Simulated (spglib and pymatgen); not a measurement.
Film: LuGa2Pd, Cmcm (No. 63), a = 4.3454 Å, b = 9.9425 Å, c = 6.5096 Å, α = β = γ = 90.00°.

Substrate: InP, F-43m (No. 216), a = b = c = 5.9039 Å, α = β = γ = 90.00°; face (111).

Task: Find a small coincidence cell for low-index faces of LuGa2Pd on InP (111), and its misfit.

Result: Several could match; the one computed here: lattice matching after Zur and McGill, cells up to 250 Å², about 3 % in length and 1 % in angle, strain as put on the film; geometry alone, chemistry at the interface ignored.

| film face | film meshes | substrate meshes | area (Å²) | side 1 (Å) | side 2 (Å) | angle (°) | strain 1 (%) | strain 2 (%) |
|---|---|---|---|---|---|---|---|---|
| (100) | none | – | – | – | – | – | – | – |
| (010) | none | – | – | – | – | – | – | – |
| (001) | none | – | – | – | – | – | – | – |
| (110) | 6 | 14 | 211.3 | 11.05 | 19.13 | 90.0 | +1.8 | -2.0 |

InP: The structure is the DFT-relaxed one (GGA, GGA+U or r2SCAN) of Materials Project entry mp-20351.

Structure: Materials Project mp-1079942, relaxed with DFT. Analysis: spglib and pymatgen, 0.01 Å.
